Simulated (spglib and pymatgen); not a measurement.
Film: Hg4Pt, Im-3m (No. 229), a = b = c = 6.3040 Å, α = β = γ = 90.00°.

Substrate: Si, Fd-3m, origin choice 1 (No. 227), a = b = c = 5.4437 Å, α = β = γ = 90.00°; face (110).

Q: Find a small coincidence cell for low-index faces of Hg4Pt on Si (110), and its misfit.

A: Several could match; the one computed here: lattice matching after Zur and McGill, cells up to 250 Å², about 3 % in length and 1 % in angle, strain as put on the film; geometry alone, chemistry at the interface ignored.

| film face | film meshes | substrate meshes | area (Å²) | side 1 (Å) | side 2 (Å) | angle (°) | strain 1 (%) | strain 2 (%) |
|---|---|---|---|---|---|---|---|---|
| (001) | none | – | – | – | – | – | – | – |
| (110) | 3 | 4 | 83.8 | 5.44 | 15.40 | 90.0 | -0.3 | -0.3 |
| (111) | none | – | – | – | – | – | – | – |
| (211) | 3 | 7 | 146.7 | 5.44 | 26.94 | 90.0 | -0.3 | +0.7 |

Si: Coordinates from mp-149 of the Materials Project (computed, not measured).

The structure is the DFT-relaxed one (GGA, GGA+U or r2SCAN) of Materials Project entry mp-936. By spglib and pymatgen, symprec 0.01 Å.
